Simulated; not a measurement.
# Stack of 2H-MoS2 under 2H-WSSe, unshifted in a perpendicular field

Wanted: the out-of-plane response of the stack of 2H-MoS2 under 2H-WSSe, unshifted. A positive field points along +c.

Calculated with an electronic-structure code; plane-wave DFT, PBE-D3(BJ), built-in PAW, in the first sound run; inputs show where later runs differ.

This is a report of a sequence of runs, with most program output left out.

## Step 1: Starting point

The cell holds 6 atoms: 3 S, 1 Mo, 1 Se and 1 W. Its edges and angles: a = 3.215 Å, b = 3.215 Å, c = 50.817 Å, α = 90.0°, β = 90.0°, γ = 120.0°. Regions: layer 1: 2H-MoS2, 3 atoms (2 S and 1 Mo); layer 2: 2H-WSSe, 3 atoms (1 Se, 1 W and 1 S). Vacuum lies along c.

## Step 2: Relaxation

The starting cell is a guess, so the in-plane lattice and the atoms are relaxed first, with the slab cut off from its images along the normal.

input.yaml reads:

```yaml
crystal:
  lattice:
    - [3.215, 0.0, 0.0]
    - [-1.6075, 2.7842716732, 0.0]
    - [0.0, 0.0, 50.8174105485]
  atoms:
    - { symbol: S, position: [0.3333333333, 0.6666666667, 0.4024211344] }
    - { symbol: Mo, position: [0.0, 0.0, 0.4345223149] }
    - { symbol: S, position: [0.3333333333, 0.6666666667, 0.4666234954] }
    - { symbol: Se, position: [0.3333333333, 0.6666666667, 0.5266422954] }
    - { symbol: W, position: [0.0, 0.0, 0.5642420061] }
    - { symbol: S, position: [0.3333333333, 0.6666666667, 0.5975788656] }
  periodic: [true, true, false]
kpoints:
  mp_grid: { grid: [12, 12, 1] }
hamiltonian:
  xc: pbe
  dispersion: d3bj
scf:
  occupations: { method: fermi_dirac, width: 0.05 }
  convergence: { dr2_threshold: 1.0e-09 }
relax:
  f_tol: 0.004
  max_steps: 90
  cell: {}
output:
  write_potential: true
  write_density: true
  volumetric_format: npy
```

Started as:

```
dft run input.yaml --threads 4 --pin off --max-ram 6144MiB --backend cpu --events-out ev --progress --plain --runs-dir out
```

The job ended after 78 s (4 threads of Intel Xeon 6975P-C (Granite Rapids), shared host; peak memory 1 GiB).

Step by step:

| step | energy less that of the first step (eV) | largest force component (eV/Å) | volume (Å³) |
| --- | --- | --- | --- |
| 1 | 0.0000 | 2.9379 | 454.89 |
| 2 | -0.6569 | 0.8189 | 450.96 |
| 3 | -0.6834 | 0.3196 | 448.11 |
| 4 | -0.6892 | 0.0800 | 445.82 |
| 5 | -0.6898 | 0.0142 | 446.63 |
| 6 | -0.6898 | 0.0044 | 446.60 |
| 7 | -0.6898 | 0.0016 | 446.60 |
| 8* | -0.6895 | 0.0017 | 446.60 |

Relaxation steps marked * repeat the geometry before them on a plane-wave basis chosen anew for their cell, so energy and pressure can jump there.

The run keeps the 6 symmetry operations that it works with, so distortions that break them were not tested.

| cell as run | before | after | change |
| --- | --- | --- | --- |
| a (Å) | 3.215 | 3.186 | -0.9 % |
| b (Å) | 3.215 | 3.186 | -0.9 % |

The atoms that moved most (Å, along periodic axes as changes of fractional coordinates times the final cell, across vacuum about the mean position):

| atom | dx | dy | dz | length |
| --- | --- | --- | --- | --- |
| Se4 | 0.000 | 0.000 | 0.310 | 0.310 |
| S3 | 0.000 | 0.000 | -0.220 | 0.220 |
| Mo2 | 0.000 | 0.000 | -0.144 | 0.144 |
| W5 | 0.000 | 0.000 | 0.131 | 0.131 |
| S1 | 0.000 | 0.000 | -0.069 | 0.069 |
| S6 | 0.000 | 0.000 | -0.008 | 0.008 |

Final coordinates:

```xyz
6
Lattice="3.1856 0.0000 0.0000 -1.5928 2.7588 0.0000 0.0000 0.0000 50.8174" Properties=species:S:1:pos:R:3
S     0.0000    1.8392   20.3806
Mo    0.0000    0.0000   21.9375
S     0.0000    1.8392   23.4925
Se    0.0000    1.8392   27.0729
W     0.0000    0.0000   28.8041
S     0.0000    1.8392   30.3596
```

The lattice constant a goes from 3.215 to 3.186 Å.

## Step 3: Single point, field 0

A sawtooth potential applies the field, turning back in the middle of the vacuum. With the dipole correction the typed value is the field outside the slab. The induced dipole is small, so the SCF threshold is tight.

The cell differs from the one that the last finished run ended in (c 50.817 → 27.979 Å).

input.yaml reads:

```yaml
crystal:
  lattice:
    - [3.1855608248, 0.0, 0.0]
    - [-1.5927804124, 2.7587765996, 0.0]
    - [0.0, 0.0, 27.9789332423]
  atoms:
    - { symbol: S, position: [0.3333333333, 0.6666666667, 0.3216705913] }
    - { symbol: Mo, position: [0.0, 0.0, 0.3773158413] }
    - { symbol: S, position: [0.3333333333, 0.6666666667, 0.4328910031] }
    - { symbol: Se, position: [0.3333333333, 0.6666666667, 0.5608615798] }
    - { symbol: W, position: [0.0, 0.0, 0.6227357962] }
    - { symbol: S, position: [0.3333333333, 0.6666666667, 0.6783294087] }
kpoints:
  mp_grid: { grid: [18, 18, 1] }
  band_path:
    path: [[0, 0, 0], [0.5, 0, 0], [0.33333333, 0.33333333, 0], [0, 0, 0]]
    npoints: 16
hamiltonian:
  xc: pbe
  dispersion: d3bj
scf:
  occupations: { method: fermi_dirac, width: 0.05 }
  convergence: { dr2_threshold: 1.0e-10 }
efield:
  axis: 3
  dipole_correction: true
  ramp_position: 0.97
  ramp_width: 0.06
  amplitude: 0
output:
  dos: { projected: true, e_range: [-6, 5] }
  bader: true
  write_potential: true
  write_density: true
  volumetric_format: npy
  elf: true
```

Wall time 25 s (4 threads); peak memory 0.86 GiB.

Numbers from this step:

```
dipole along the normal            : -0.03245 e·Å
gap along the path                 : 0.7479 eV
smallest direct gap along the path : 0.7479 eV
step between the vacuum levels     : 0.6681 eV
ionisation energy, upper face      : 5.733 eV
electron affinity, upper face      : 4.985 eV
ionisation energy, lower face      : 5.064 eV
gap, the smaller of path and mesh  : 0.7479 eV
```

Running mean over a fixed 2.8 Å (it still follows the layers) of the planar mean; the ramp of the sawtooth is left out. Table of electron's electrostatic potential energy less the Fermi level by z:

| z (Å) | electron's electrostatic potential energy less the Fermi level (eV) |
| --- | --- |
| 4 | 4.69 |
| 5 | 4.68 |
| 6 | 4.65 |
| 7 | 3.84 |
| 8 | -0.581 |
| 9 | -6.23 |
| 10 | -11.8 |
| 11 | -11.8 |
| 12 | -7.20 |
| 13 | -1.30 |
| 14 | 1.30 |
| 15 | -1.35 |
| 16 | -6.82 |
| 17 | -10.3 |
| 18 | -10.9 |
| 19 | -5.41 |
| 20 | 0.190 |
| 21 | 4.56 |
| 22 | 5.32 |
| 23 | 5.35 |
| 24 | 5.35 |

The density of states has structure finer than the step of the table below, so its rows give means over 0.25 eV, whole bins alone (the curve runs from -6 to 2.33 eV). Peaks (eV: height): -4.700: 13.7, -4.430: 12.8, -4.240: 8.79, -3.130: 8.77, -2.090: 9.27, 0.890: 8.69, 2.270: 9.87.

The density of states by energy, zero at the Fermi level of the run, which the smearing sets inside the gap; means over each step:

| energy (eV) | density of states (states/eV a cell) |
| --- | --- |
| -5.75 | 4.55 |
| -5.50 | 2.02 |
| -5.25 | 5.45 |
| -5.00 | 4.54 |
| -4.75 | 5.93 |
| -4.50 | 6.35 |
| -4.25 | 4.19 |
| -4.00 | 3.70 |
| -3.75 | 5.41 |
| -3.50 | 4.30 |
| -3.25 | 5.81 |
| -3.00 | 5.01 |
| -2.75 | 4.58 |
| -2.50 | 5.39 |
| -2.25 | 4.62 |
| -2.00 | 5.75 |
| -1.75 | 5.15 |
| -1.50 | 2.64 |
| -1.25 | 2.65 |
| -1.00 | 3.30 |
| -0.75 | 1.91 |
| -0.50 | 0.617 |
| -0.25 | 7.6e-4 |
| 0.00 | 0 |
| 0.25 | 0.00187 |
| 0.50 | 0.393 |
| 0.75 | 3.24 |
| 1.00 | 4.54 |
| 1.25 | 5.41 |
| 1.50 | 4.59 |
| 1.75 | 5.45 |
| 2.00 | 4.42 |

Projected DOS per atom over height of the atomic layer and energy from the Fermi level. Layers: S Mo S Se W S from below.

Ten even steps from '_' (0.00 states/eV) to '@' (3.07 states/eV), each cell a mean:
```
..--....**..
..==....==__
::%%::__..__
::@@::______
__--________
____________
____________
________..__
______..==..
__..__..--..
__==..::::..
..++..--::::
--..----::--
--..::..::::
==--==..::::
..::..::----
..::..::::--
======......
::::..----==
==--==......
............
......::----
```
Columns: height of the atomic layer (Å) from 9 to 19.0 (not evenly spaced); rows upwards: energy from the Fermi level (eV) from -5.96 to 2.32.

Electronic bands along the path, in eV, zero at the Fermi level of the run, which the smearing sets inside the gap:

| point | band 28 | band 29 | band 30 | band 31 | band 32 | band 33 | band 34 | band 35 |
| --- | --- | --- | --- | --- | --- | --- | --- | --- |
| Γ | -1.49 | -1.49 | -1.20 | -0.57 | 1.49 | 1.49 | 1.75 | 1.75 |
| halfway | -2.14 | -1.88 | -1.81 | -1.28 | 0.89 | 1.09 | 1.51 | 1.86 |
| M | -2.27 | -1.87 | -1.32 | -1.23 | 0.96 | 1.47 | 2.47 | 2.53 |
| halfway | -3.04 | -2.58 | -1.59 | -0.73 | 0.84 | 1.76 | 2.15 | 2.24 |
| K | -3.44 | -2.77 | -1.29 | -0.38 | 0.37 | 1.60 | 1.78 | 2.26 |
| halfway | -2.37 | -2.07 | -1.73 | -1.09 | 0.66 | 1.16 | 1.31 | 1.58 |
| Γ | -1.49 | -1.49 | -1.20 | -0.57 | 1.49 | 1.49 | 1.75 | 1.75 |

ELF in the ca plane at fractional y = 0.667, with atoms of S and Se within 0.2 Å of it. It is the smooth field of the valence electrons, not physical close to the nuclei.

Ten even steps from '0' (0.00) to '9' (0.94), each cell a mean:
```
00000000000000000012331233123321000012333223
00000000000000000011221133112211000011232123
00000000000000012467775222257776300357776422
00000000000000147899888522588899711688777642
00000000000001368997237622673289811798435642
00000000000001368997137622672289821798325642
00000000000000247999788522587799711688767642
00000000000000013577875222367876400367777522
```
Columns run along c (16.0 Å, from fractional 0.06 to 0.64 of the cell), rows up along a (3.2 Å). Atoms in or near the plane, at fractional coordinates: S at (0.32, 0.33), S at (0.43, 0.33), Se at (0.56, 0.33).

Valence density in the ca plane at fractional y = 0.667, with atoms of S and Se within 0.2 Å of it. It is the smooth field of the valence electrons, not physical close to the nuclei.

Ten steps, logarithmic in the rise over the least value, from '0' (0 e/Å³) to '9' (29 e/Å³), each cell a mean:
```
00000000111122211100000000011112321110000000
00000000011122211100000000011112321110000000
00000001122112112211000001122112211221100000
00000012333211123332100012454221112333210000
00000023223211123233200013797421123323310000
00000023223211123233200014798421123323310000
00000012333211123332100012464221112333210000
00000001222112122221000001222211212222100000
```
Columns run along c (16.0 Å, from fractional 0.21 to 0.78 of the cell), rows up along a (3.2 Å). Atoms in or near the plane, at fractional coordinates: S at (0.32, 0.33), S at (0.43, 0.33), Se at (0.56, 0.33), S at (0.68, 0.33).

Electrostatic potential energy in the ca plane at fractional y = 0.667, with atoms of S and Se within 0.2 Å of it. With pseudopotentials it is smooth inside the atoms' cores, unlike the true potential.

Values in eV, 5 rows by 16 columns, each cell a mean:
```
  7   7   6   3 -11  -6   4   6   7   5   2 -13  -4   5   7   8
  7   7   4  -3  -6  -4  -2   5   6  -1  -3  -7  -3  -1   6   8
  7   7 -10 -29  -2  -9 -30  -1   5 -12 -13   1 -12 -28   3   8
  7   7 -14 -31  -2 -12 -32  -3   5 -11 -12   1 -16 -31   2   8
  7   7   0 -12  -3  -4 -12   4   6  -7  -8  -3  -4 -10   6   8
```
Columns run along c (16.0 Å, from fractional 0.21 to 0.78 of the cell; values clipped at the 3rd and 97th percentile), rows up along a (3.2 Å). Atoms in or near the plane, at fractional coordinates: S at (0.32, 0.33), S at (0.43, 0.33), Se at (0.56, 0.33), S at (0.68, 0.33).

The gap is 0.75 eV, with the valence edge 5.73 eV and the conduction edge 4.98 eV under the upper vacuum level. Spin-orbit coupling, left out in this run, matters for the bands of elements this heavy.

## Step 4: Atoms held, field 0.03 V/Å

Edit input.yaml of step 3 so:

```diff
@@ -28,6 +28,4 @@
   ramp_width: 0.06
-  amplitude: 0
+  amplitude: 0.03
 output:
-  dos: { projected: true, e_range: [-6, 5] }
-  bader: true
   write_potential: true
@@ -35,2 +33 @@
   volumetric_format: npy
-  elf: true
```

Run time: 17 s. Hardware: 4 threads; peak memory 0.84 GiB; 65 s of CPU time.

The dipole is -0.0170 e·Å, 0.0154 e·Å from its value without field, and the gap 0.708 eV.

## Step 5: Atoms held, field -0.03 V/Å

Edit input.yaml of step 4 so:

```diff
@@ -28,3 +28,3 @@
   ramp_width: 0.06
-  amplitude: 0.03
+  amplitude: -0.03
 output:
```

Run time: 18 s. Hardware: 4 threads; peak memory 0.84 GiB.

The dipole is -0.0479 e·Å, -0.0154 e·Å from its value without field, and the gap 0.788 eV.

## Step 6: Single point, field 0.15 V/Å

Edit input.yaml of step 5 so:

```diff
@@ -28,3 +28,3 @@
   ramp_width: 0.06
-  amplitude: -0.03
+  amplitude: 0.15
 output:
```

Run time: 18 s. Hardware: 4 threads; peak memory 0.84 GiB; 69 s of CPU time.

The dipole is 0.0449 e·Å, 0.0774 e·Å from its value without field, and the gap 0.550 eV.

## Step 7: Atoms held, field 0.25 V/Å

Edit input.yaml of step 6 so:

```diff
@@ -28,3 +28,3 @@
   ramp_width: 0.06
-  amplitude: 0.15
+  amplitude: 0.25
 output:
```

Wall time 17 s (4 threads); peak memory 0.85 GiB.

The dipole is 0.0968 e·Å, 0.129 e·Å from its value without field, and the gap 0.424 eV.

## Step 8: Single point, field -0.25 V/Å

Edit input.yaml of step 7 so:

```diff
@@ -28,4 +28,6 @@
   ramp_width: 0.06
-  amplitude: 0.25
+  amplitude: -0.25
 output:
+  dos: { projected: true, e_range: [-6, 5] }
+  bader: true
   write_potential: true
@@ -33 +35,2 @@
   volumetric_format: npy
+  elf: true
```

Wall time 28 s (4 threads); peak memory 0.85 GiB.

The dipole is -0.161 e·Å, -0.128 e·Å from its value without field, and the gap 1.088 eV.

## Step 9: Response, atoms held

This step: plane-wave DFT, PBE-D3(BJ), built-in PAW; response to a field along the normal, atoms held.

The dipoles give the slope, and the difference of two potentials shows where the field is screened.

This step gave:

```
equivalent conductor thickness p/(ε₀AE) : 10.59 Å
distance between the outer atoms        : 9.979 Å
```

The dipole of the cell by applied field:

| applied field (V/Å) | dipole of the cell (e·Å) |
| --- | --- |
| -0.250 | -0.161 |
| -0.030 | -0.0479 |
| 0.000 | -0.0324 |
| 0.030 | -0.0170 |
| 0.150 | 0.0449 |
| 0.250 | 0.0968 |

Local field over the applied field, running mean. From the potentials at -0.03 and 0.03 V/Å; running mean over 2.5 Å. The local field over applied field by z:

| z (Å) | local field over applied field |
| --- | --- |
| 4.5 | 0.999 |
| 5.0 | 0.997 |
| 5.5 | 0.990 |
| 6.0 | 0.971 |
| 6.5 | 0.923 |
| 7.0 | 0.822 |
| 7.5 | 0.668 |
| 8.0 | 0.495 |
| 8.5 | 0.319 |
| 9.0 | 0.176 |
| 9.5 | 0.0893 |
| 10.0 | 0.0524 |
| 10.5 | 0.0372 |
| 11.0 | 0.0463 |
| 11.5 | 0.0691 |
| 12.0 | 0.131 |
| 12.5 | 0.238 |
| 13.0 | 0.355 |
| 13.5 | 0.429 |
| 14.0 | 0.440 |
| 14.5 | 0.384 |
| 15.0 | 0.275 |
| 15.5 | 0.155 |
| 16.0 | 0.0760 |
| 16.5 | 0.0474 |
| 17.0 | 0.0382 |
| 17.5 | 0.0393 |
| 18.0 | 0.0584 |
| 18.5 | 0.0932 |
| 19.0 | 0.181 |
| 19.5 | 0.327 |
| 20.0 | 0.502 |
| 20.5 | 0.675 |
| 21.0 | 0.827 |
| 21.5 | 0.926 |
| 22.0 | 0.972 |
| 22.5 | 0.990 |
| 23.0 | 0.997 |
| 23.5 | 0.999 |

Electrons, planar mean, per unit field. Table of induced electron density by z:

| z (Å) | induced electron density (e/Å³ per V/Å) |
| --- | --- |
| 4.5 | 4.3e-6 |
| 5.0 | 1.4e-5 |
| 5.5 | 4.3e-5 |
| 6.0 | 1.3e-4 |
| 6.5 | 3.7e-4 |
| 7.0 | 9.8e-4 |
| 7.5 | 0.00231 |
| 8.0 | 0.00363 |
| 8.5 | 0.00206 |
| 9.0 | 9.7e-4 |
| 9.5 | 3.8e-4 |
| 10.0 | -4.6e-4 |
| 10.5 | 7.5e-5 |
| 11.0 | 3.6e-4 |
| 11.5 | -2.0e-4 |
| 12.0 | -7.3e-4 |
| 12.5 | -0.00137 |
| 13.0 | -0.00305 |
| 13.5 | -0.00152 |
| 14.0 | 8.1e-4 |
| 14.5 | 0.00276 |
| 15.0 | 0.00218 |
| 15.5 | 7.4e-4 |
| 16.0 | 6.5e-4 |
| 16.5 | -3.6e-4 |
| 17.0 | -4.8e-4 |
| 17.5 | 1.9e-4 |
| 18.0 | 4.1e-4 |
| 18.5 | -4.1e-4 |
| 19.0 | -9.2e-4 |
| 19.5 | -0.00220 |
| 20.0 | -0.00360 |
| 20.5 | -0.00223 |
| 21.0 | -9.5e-4 |
| 21.5 | -3.6e-4 |
| 22.0 | -1.3e-4 |
| 22.5 | -4.3e-5 |
| 23.0 | -1.4e-5 |
| 23.5 | -4.5e-6 |

The smaller of the gaps on the path and on the k-mesh, counted as 0 under 0.03 eV. Gap against applied field:

| applied field (V/Å) | gap (eV) |
| --- | --- |
| -0.250 | 1.09 |
| -0.030 | 0.788 |
| 0.000 | 0.748 |
| 0.030 | 0.708 |
| 0.150 | 0.550 |
| 0.250 | 0.424 |

By hand: between -0.03 and 0.03 V/Å the dipole changes by 0.03087 e·Å, a slope of 0.5145 e·Å²/V. A perfect conductor of thickness t has p = ε₀AEt, so t = 180.95 × 0.5145 / 8.788 = 10.59 Å (e/ε₀ = 180.95 V·Å, A in Å²).

The induced dipole is that of a conductor 10.59 Å thick.

## Step 10: Field on, atoms free, field 0.1 V/Å

This step: plane-wave DFT, PBE-D3(BJ), built-in PAW.

Now the atoms may follow the field. A weak field makes forces of meV/Å to tens of meV/Å, so the force tolerance is set well below the usual one.

input.yaml, the sections that differ from step 8:

```yaml
kpoints:
  mp_grid: { grid: [12, 12, 1] }
efield:
  axis: 3
  dipole_correction: true
  ramp_position: 0.97
  ramp_width: 0.06
  amplitude: 0.1
relax:
  f_tol: 0.001
  max_steps: 60
output:
  write_potential: true
  write_density: true
  volumetric_format: npy
# crystal, hamiltonian, scf: as in step 8
```

The job ended after 13 s (4 threads; peak memory 0.71 GiB).

Hardly anything moved in the relaxation; the energy changed by under 0.2 meV an atom.

Numbers from this step:

```
dipole along the normal : 0.01913 e·Å
```

The relaxation took 3 steps and lowered the energy by 2.1e-6 eV; the largest force on the free atoms ends at 4.1e-4 eV/Å.

The dipole is 0.0191 e·Å, 0.0516 e·Å from its value without field, and the gap on the mesh 0.616 eV.

## Step 11: Relaxing in the field, field -0.1 V/Å

The opposite sign, again from the field-free geometry; the difference of the two cancels what relaxes without a field.

Edit input.yaml of step 10 so:

```diff
@@ -25,3 +25,3 @@
   ramp_width: 0.06
-  amplitude: 0.1
+  amplitude: -0.1
 relax:
```

Run time: 15 s. Hardware: 4 threads; peak memory 0.71 GiB; 57 s of CPU time.

No atom moved by 0.005 Å in the relaxation.

This step gave:

- dipole along the normal: -0.08391 e·Å

The relaxation took 4 steps and lowered the energy by 2.6e-6 eV; the largest force on the free atoms ends at 4.5e-4 eV/Å.

The dipole is -0.0839 e·Å, -0.0515 e·Å from its value without field, and the gap on the mesh 0.882 eV.

## Step 12: Response, atoms relaxed

This step: plane-wave DFT, PBE-D3(BJ), built-in PAW; response to a field along the normal, atoms relaxed.

The same analysis on the two relaxed runs holds the ionic part too; their mesh is coarser, so small differences from the held value can come from that.

This step gave:

| Quantity | Value |
| --- | --- |
| equivalent conductor thickness p/(ε₀AE) | 10.61 Å |
| distance between the outer atoms | 9.981 Å |

Dipole of the cell against applied field:

| applied field (V/Å) | dipole of the cell (e·Å) |
| --- | --- |
| -0.1000 | -0.0839 |
| 0.1000 | 0.0191 |

Local field over the applied field, running mean. From the potentials at -0.1 and 0.1 V/Å; running mean over 2.5 Å. Local field over applied field against z:

| z (Å) | local field over applied field |
| --- | --- |
| 4.5 | 0.999 |
| 5.0 | 0.997 |
| 5.5 | 0.990 |
| 6.0 | 0.974 |
| 6.5 | 0.934 |
| 7.0 | 0.874 |
| 7.5 | 0.694 |
| 8.0 | 0.483 |
| 8.5 | 0.323 |
| 9.0 | 0.205 |
| 9.5 | 0.00944 |
| 10.0 | 7.5e-4 |
| 10.5 | 0.0673 |
| 11.0 | 0.0234 |
| 11.5 | -0.0349 |
| 12.0 | 0.139 |
| 12.5 | 0.256 |
| 13.0 | 0.324 |
| 13.5 | 0.410 |
| 14.0 | 0.483 |
| 14.5 | 0.395 |
| 15.0 | 0.270 |
| 15.5 | 0.0945 |
| 16.0 | 0.0736 |
| 16.5 | 0.119 |
| 17.0 | 0.0734 |
| 17.5 | 0.0491 |
| 18.0 | 0.153 |
| 18.5 | 0.173 |
| 19.0 | 0.135 |
| 19.5 | 0.298 |
| 20.0 | 0.502 |
| 20.5 | 0.647 |
| 21.0 | 0.781 |
| 21.5 | 0.916 |
| 22.0 | 0.970 |
| 22.5 | 0.990 |
| 23.0 | 0.997 |
| 23.5 | 0.999 |

Electrons, planar mean, per unit field. The induced electron density by z:

| z (Å) | induced electron density (e/Å³ per V/Å) |
| --- | --- |
| 4.5 | 4.7e-6 |
| 5.0 | 1.3e-5 |
| 5.5 | 4.2e-5 |
| 6.0 | 1.3e-4 |
| 6.5 | 3.5e-4 |
| 7.0 | 8.5e-4 |
| 7.5 | 0.00161 |
| 8.0 | 7.3e-4 |
| 8.5 | -0.00124 |
| 9.0 | -1.2e-4 |
| 9.5 | 0.00118 |
| 10.0 | -0.00795 |
| 10.5 | -0.00148 |
| 11.0 | 0.00880 |
| 11.5 | -0.00110 |
| 12.0 | 5.2e-4 |
| 12.5 | 0.00103 |
| 13.0 | 7.7e-4 |
| 13.5 | -4.2e-4 |
| 14.0 | 0.00137 |
| 14.5 | 0.00438 |
| 15.0 | 0.00810 |
| 15.5 | 0.0279 |
| 16.0 | -0.0249 |
| 16.5 | 0.00164 |
| 17.0 | 0.0126 |
| 17.5 | -0.00152 |
| 18.0 | -0.0114 |
| 18.5 | -0.00107 |
| 19.0 | -0.00233 |
| 19.5 | -0.00555 |
| 20.0 | -0.00617 |
| 20.5 | -0.00284 |
| 21.0 | -0.00107 |
| 21.5 | -3.8e-4 |
| 22.0 | -1.3e-4 |
| 22.5 | -4.5e-5 |
| 23.0 | -1.5e-5 |
| 23.5 | -4.1e-6 |

The induced dipole is that of a conductor 10.61 Å thick.

(Continued in part 2 of 2.)

[Logs are printed without paths, hosts, clocks, repeated set-up lines and the standing remarks that a program may print on its own settings, such as how far it seeks lower states.]

[Hosts, paths, dates, database ids (printed as entryN), source tags and the programs' standing remarks are cut or masked in the printed files.]

[Maps of the electrostatic potential energy from the program leave out the sawtooth potential of an applied field or a dipole correction, so their vacuum need not be flat; planar profiles and work functions include it.]

[The density of states shown here was stored with 400 of the rows of the run's finer table, so its peaks can read low, often by over a quarter, or be missed, and its means over a window can be off by a tenth or more.]
